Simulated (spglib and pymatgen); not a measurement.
An unreduced description of a crystal follows.

```xyz
24
Lattice="-3.9755 2.2122 2.5951 -4.3310 -5.9189 -1.5893 -1.5061 -8.3301 4.7938" Properties=species:S:1:pos:R:3 pbc="T T T"
Lu    -3.4189    -6.3482     5.5424
Lu    -3.5309    -8.5034     2.4028
Lu    -0.4317    -1.4795     0.6826
Lu    -5.0120    -5.0420     2.4688
O     -2.8673    -3.9228     2.9212
O     -5.2634    -7.6121     1.1662
O     -7.0186   -10.3613     5.3281
O     -4.5113    -4.8283     0.3960
O     -5.7749   -11.8031     3.0248
O     -6.0082    -7.6172     5.7660
O     -2.5764    -2.5987     0.2303
O     -3.5580    -8.4328     5.0047
O     -4.9171    -5.0221     4.7744
O     -3.3918    -6.4188     2.9405
O     -5.7134    -3.0888     3.2876
O     -5.5059    -8.9673     3.3311
O     -7.0184    -3.9811     1.1943
O     -6.7318    -6.2470     2.9630
O     -8.2378    -8.1969     3.6230
O     -3.7058    -1.2205     2.4590
Sb    -6.8652    -8.0747     2.1571
Sb    -1.6341    -5.4950     2.6861
Sb    -2.9095    -4.3656    -0.5949
Sb    -5.3157    -9.3566     5.2591
```

Task: Reduce this cell to its standard setting and name the space group.

Result: Monoclinic, point group 2/m, Pearson symbol mP24; the primitive cell holds 24 atoms. Sites, in one of the equivalent choices of origin:

Space group P2₁/c (No. 14); a = 7.5044 Å, b = 5.2377 Å, c = 7.3849 Å, α = γ = 90.00°, β = 98.41°

```csv
atom,site,symmetry,x,y,z
Lu,4e,1,0.3550,0.7273,0.1174
Sb,4e,1,0.1644,0.2328,0.3095
O,4e,1,0.0701,0.9050,0.1896
O,4e,1,0.1728,0.3907,0.0635
O,4e,1,0.3914,0.0285,0.3228
O,4e,1,0.6808,0.0213,0.1140
```

Coordinates from mp-1237257 of the Materials Project (computed, not measured). Worked out with spglib and pymatgen to 0.01 Å.
